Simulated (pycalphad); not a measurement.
# Effect of Mg content in Cu-Mg

Source of the numbers: pycalphad with the COST 507 light-alloy database (1999); pressure 1 atm. The data set is of 1999 and partly superseded. Phase fractions are per mole of atoms. Kinetics are ignored, which matters at the lower temperatures.

| alloy | liquidus (°C) | first solid | solidus (°C) | phases at 227 °C |
|---|---|---|---|---|
| Cu-6.15Mg (at.%) | 1003 | FCC_A1 | 747 | FCC_A1 0.85, LAVES_C15 0.15 |
| Cu-24.6Mg (at.%) | 764 | LAVES_C15 | 725 | LAVES_C15 0.73, FCC_A1 0.27 |
| Cu-36.9Mg (at.%) | [?] | LAVES_C15 | 552 | [?] |
| Cu-49.2Mg (at.%) | 697 | LAVES_C15 | 552 | LAVES_C15 0.53, CUMG2 0.47 |

**Question.** What belongs in the gaps?

**Answer.** 
- Cu-36.9Mg (at.%), liquidus (°C): 794
- Cu-36.9Mg (at.%), phases at 227 °C: LAVES_C15 0.90, CUMG2 0.10

Database names, with the compositions (at.%) that they take in these runs: LAVES_C15: Cu 65-69 Mg 31-35; CUMG2: Mg 67 Cu 33. FCC_A1 is fcc.
